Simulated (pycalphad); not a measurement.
## Effect of Ni content in Cu-Ni

Source of the numbers: pycalphad with the COST 507 light-alloy database (1999); pressure 1 atm. The database dates from 1999; later assessments differ in places, in temperatures and in the compounds included. Amounts are mole fractions of atoms. Kinetics are ignored, which matters at the lower temperatures.

**Question.** One of these alloys has its liquidus at 1589 K, its solidus at 1540 K, and holds fcc 1.00 at 750 K. Which?
A) Cu-51.3Ni (at.%)
B) Cu-68.4Ni (at.%)
C) Cu-17.1Ni (at.%)

**Answer.** A, Cu-51.3Ni (at.%). The others: Cu-17.1Ni (at.%), liquidus 1453, solidus 1422; Cu-68.4Ni (at.%), liquidus 1638, solidus 1604
